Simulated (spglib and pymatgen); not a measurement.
The cell below is in an arbitrary setting: basis, origin, orientation and order of atoms are not standard.

```xyz
36
Lattice="0.7903 7.0751 1.4650 11.0301 3.7140 12.1735 2.3202 1.1472 -6.7918" Properties=species:S:1:pos:R:3 pbc="T T T"
Hf     3.1120     3.9499    -3.5421
Hf     5.0214     5.1704     2.3860
Hf    10.4503    10.2722    10.5831
Hf     6.6081     9.2169    -0.2776
Hf     2.3659     6.8978     0.6538
Hf     7.6096     6.6718     6.2960
Hf     3.3126     7.5108     3.5767
Hf    13.4757     9.5599     6.2281
Hf     7.4941     6.4697     0.9402
Hf    11.2596     7.3596     6.4785
Hf     9.0571     8.4787     8.4251
Hf     8.4315     3.7105     2.1238
Si     7.6879     4.1609     7.4542
Si     3.5676     2.9275     3.1698
Si    11.7770     9.0671     8.4761
Si     0.5694     1.8748     0.7472
Si     2.2770     5.0380     2.5791
Si     8.6646     9.0091     1.5429
Si     3.1627     1.5495    -2.3139
Si    12.2387     5.3518     4.8145
Si     9.0777     8.8045     5.5415
Si     5.2582     6.0999     4.9806
Si     1.8621     5.2418    -1.4143
Si     9.6709     5.6944     7.8843
Si     7.4166     5.6342     3.7183
Si     4.9653     7.5922     1.2435
Si    11.3389     9.2598     4.4699
Si     6.2817     3.8952     0.3714
Tb     2.3857     7.7349    -3.0796
Tb     6.5418     8.5028     3.5372
Tb     6.1216     3.2771     5.1431
Tb     9.9056     6.9797     3.2508
Tb     5.0465     5.8642    -1.3083
Tb    11.2201     6.5362    10.1460
Tb     9.7408     4.0408     5.3301
Tb     3.1062     3.2383     0.2174
```

Q: Find the space group, the conventional cell and the occupied Wyckoff positions.

A: Tetragonal, point group 422, Pearson symbol tP36; the primitive cell holds 36 atoms. Sites, in one of the equivalent choices of origin:

Space group P4₁2₁2 (No. 92); a = b = 7.268 Å, c = 13.341 Å, α = β = γ = 90.00°

| atom | site | symmetry | x | y | z |
|---|---|---|---|---|---|
| Tb | 8b | 1 | 0.6566 | 0.0051 | 0.2853 |
| Hf | 4a | ..2 | 0.1750 | 0.1750 | 0.0000 |
| Hf | 8b | 1 | 0.4959 | 0.3523 | 0.1235 |
| Si | 8b | 1 | 0.3610 | 0.2963 | 0.3160 |
| Si | 8b | 1 | 0.2959 | 0.0493 | 0.1857 |

Structure: Materials Project mp-1208581, relaxed with DFT. (spglib and pymatgen; tolerance 0.01 Å.)
